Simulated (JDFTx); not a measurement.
An input for JDFTx (a modified build) (TiRh3(100), linear PCM (GLSSA13), water, 0.5 M KCl; bohr, hartree) and the course of its log:

```
lattice \
  7.2300354610 0.0000000000 0.0000000000 \
  0.0000000000 7.2300354610 0.0000000000 \
  0.0000000000 0.0000000000 37.4165772676
coords-type Lattice
ion Rh 0.5000000000 0.5000000000 -0.0993823643 0
ion Rh 0.5000000000 0.0000000000 0.0000000000 0
ion Rh 0.0000000000 0.5000000000 0.0000000000 0
ion Rh 0.5000000000 0.5000000000 0.0993823643 0
ion Ti 0.0000000000 0.0000000000 -0.0917413051 0
ion Ti 0.0000000000 0.0000000000 0.0917413051 0
ion-species pseudo/rh_pbe_v1.4.upf
ion-species pseudo/ti_pbe_v1.4.upf
elec-cutoff 20 100
elec-ex-corr gga-PBE
coulomb-interaction Slab 001
coulomb-truncation-embed 0 0 0
kpoint-folding 6 6 1
elec-smearing Fermi 0.01
elec-n-bands 55
electronic-scf nIterations 100 energyDiffThreshold 1e-08
fluid LinearPCM
pcm-variant GLSSA13
fluid-solvent H2O
fluid-cation K+ 0.5
fluid-anion Cl- 0.5
fluid-minimize nIterations 400 knormThreshold 1e-12
wavefunction read vac.wfns
elec-initial-eigenvals vac.eigenvals
dump-name f0.$VAR
dump End State Ecomponents EigStats BandEigs Forces ElecDensity IonicPositions Fillings Kpoints Dtot FluidDebug BoundCharge FluidDensity
```

```
[one cycle in 5 is shown, and the last three; fluid-solver lines are left out]
	FillingsUpdate:  mu: -0.157264784  nElectrons: 84.000000
SCF: Cycle:  0   F: -442.945130087599239   dF: -2.708e-04   |Residual|: 9.902e-03   |deigs|: 7.016e-05
	FillingsUpdate:  mu: -0.146222735  nElectrons: 84.000000
SCF: Cycle:  5   F: -442.946727800929580   dF: -6.699e-04   |Residual|: 4.278e-03   |deigs|: 5.836e-03
	FillingsUpdate:  mu: -0.139777810  nElectrons: 84.000000
SCF: Cycle: 10   F: -442.948004524961789   dF: -5.516e-04   |Residual|: 3.751e-03   |deigs|: 1.858e-03
	FillingsUpdate:  mu: -0.132559437  nElectrons: 84.000000
SCF: Cycle: 15   F: -442.949675729131513   dF: +1.400e-04   |Residual|: 6.218e-03   |deigs|: 5.524e-04
	FillingsUpdate:  mu: -0.127038325  nElectrons: 84.000000
SCF: Cycle: 20   F: -442.950965730830376   dF: -1.986e-04   |Residual|: 6.644e-03   |deigs|: 2.098e-03
	FillingsUpdate:  mu: -0.131926511  nElectrons: 84.000000
SCF: Cycle: 25   F: -442.950349533815654   dF: -2.195e-03   |Residual|: 3.152e-03   |deigs|: 9.284e-03
	FillingsUpdate:  mu: -0.136391129  nElectrons: 84.000000
SCF: Cycle: 30   F: -442.949057908160626   dF: -2.536e-04   |Residual|: 1.392e-02   |deigs|: 2.929e-03
	FillingsUpdate:  mu: -0.121808768  nElectrons: 84.000000
SCF: Cycle: 35   F: -442.952863458561808   dF: -1.524e-04   |Residual|: 6.491e-03   |deigs|: 1.740e-03
	FillingsUpdate:  mu: -0.131861346  nElectrons: 84.000000
SCF: Cycle: 40   F: -442.950048170170589   dF: +3.115e-04   |Residual|: 9.108e-03   |deigs|: 1.674e-03
	FillingsUpdate:  mu: -0.104477694  nElectrons: 84.000000
SCF: Cycle: 45   F: -442.945801242870687   dF: +6.344e-03   |Residual|: 3.106e-02   |deigs|: 1.860e-02
	FillingsUpdate:  mu: -0.100798596  nElectrons: 84.000000
SCF: Cycle: 50   F: -442.941186950643157   dF: -4.411e-03   |Residual|: 3.342e-02   |deigs|: 1.113e-03
	FillingsUpdate:  mu: -0.125452076  nElectrons: 84.000000
SCF: Cycle: 55   F: -442.951588362129542   dF: +1.184e-03   |Residual|: 6.793e-03   |deigs|: 2.890e-03
	FillingsUpdate:  mu: -0.114571338  nElectrons: 84.000000
SCF: Cycle: 60   F: -442.952396078266077   dF: -9.063e-04   |Residual|: 1.657e-02   |deigs|: 5.328e-03
	FillingsUpdate:  mu: -0.116438609  nElectrons: 84.000000
SCF: Cycle: 65   F: -442.953139322813684   dF: +4.962e-05   |Residual|: 9.871e-03   |deigs|: 2.374e-03
	FillingsUpdate:  mu: -0.120507158  nElectrons: 84.000000
SCF: Cycle: 70   F: -442.953111168094154   dF: -3.928e-05   |Residual|: 2.295e-03   |deigs|: 6.646e-05
	FillingsUpdate:  mu: -0.122422584  nElectrons: 84.000000
SCF: Cycle: 75   F: -442.951975382603507   dF: -4.410e-04   |Residual|: 8.200e-03   |deigs|: 1.308e-03
	FillingsUpdate:  mu: -0.104903565  nElectrons: 84.000000
SCF: Cycle: 80   F: -442.954880588911806   dF: -6.959e-03   |Residual|: 1.461e-02   |deigs|: 8.005e-03
	FillingsUpdate:  mu: -0.108151217  nElectrons: 84.000000
SCF: Cycle: 85   F: -442.953218374051346   dF: +2.823e-04   |Residual|: 1.315e-02   |deigs|: 3.733e-03
	FillingsUpdate:  mu: -0.103895680  nElectrons: 84.000000
SCF: Cycle: 90   F: -442.955545701376934   dF: +3.380e-04   |Residual|: 1.047e-02   |deigs|: 4.135e-03
	FillingsUpdate:  mu: -0.102190880  nElectrons: 84.000000
SCF: Cycle: 95   F: -442.953268351385475   dF: +2.160e-04   |Residual|: 9.434e-03   |deigs|: 3.997e-04
	FillingsUpdate:  mu: -0.098966513  nElectrons: 84.000000
SCF: Cycle: 97   F: -442.954108699546339   dF: +1.252e-03   |Residual|: 4.672e-03   |deigs|: 3.635e-03
	FillingsUpdate:  mu: -0.098106530  nElectrons: 84.000000
SCF: Cycle: 98   F: -442.954147353143867   dF: -3.865e-05   |Residual|: 4.674e-03   |deigs|: 9.818e-04
	FillingsUpdate:  mu: -0.104665247  nElectrons: 84.000000
SCF: Cycle: 99   F: -442.956193668952551   dF: -2.046e-03   |Residual|: 1.195e-03   |deigs|: 6.748e-03
SCF: None of the convergence criteria satisfied after 100 iterations.
IonicMinimize: Iter:   0  F: -442.956193668952551  |grad|_K:  0.000e+00
IonicMinimize: Converged (|grad|_K<1.000000e-04).
```

This run gave no converged result. The electronic loop ended without meeting its threshold, so the last energy, levels and forces aren't results.
